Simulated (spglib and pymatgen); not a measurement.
This cell was written in a non-standard basis with a shifted origin.

```
Ba2LaSbO6
1.0
   -3.06908    -1.77193     9.91783
    0.00000     3.54386    -4.95891
   -6.13815     0.00000     0.00000
Ba La O Sb
2 1 6 1
Direct
  0.85462   0.03251   0.13482
  0.84887   0.52963   0.63769
  0.35174   0.78107   0.38625
  0.89362   0.59663   0.07333
  0.30702   0.42343   0.15729
  0.80986   0.96551   0.69917
  0.39646   0.13871   0.61521
  0.31250   0.97079   0.11257
  0.39098   0.59135   0.65993
  0.35174   0.28107   0.88625
```

Task: Reduce this cell to its standard setting and name the space group.

Result: Trigonal, point group -3, Pearson symbol hR10; the primitive cell holds 10 atoms. Sites, in one of the equivalent choices of origin:

Space group R-3, hexagonal axes (No. 148); a = b = 6.1382 Å, c = 14.8767 Å, α = β = 90.00°, γ = 120.00°

| atom | site | symmetry | x | y | z |
|---|---|---|---|---|---|
| Ba | 6c | 3. | 0.0000 | 0.0000 | 0.2514 |
| La | 3a | -3. | 0.0000 | 0.0000 | 0.0000 |
| Sb | 3b | -3. | 0.0000 | 0.0000 | 0.5000 |
| O | 18f | 1 | 0.2235 | 0.3631 | 0.0894 |

Structure: Materials Project mp-551269, relaxed with DFT. Worked out with spglib and pymatgen to 0.01 Å.
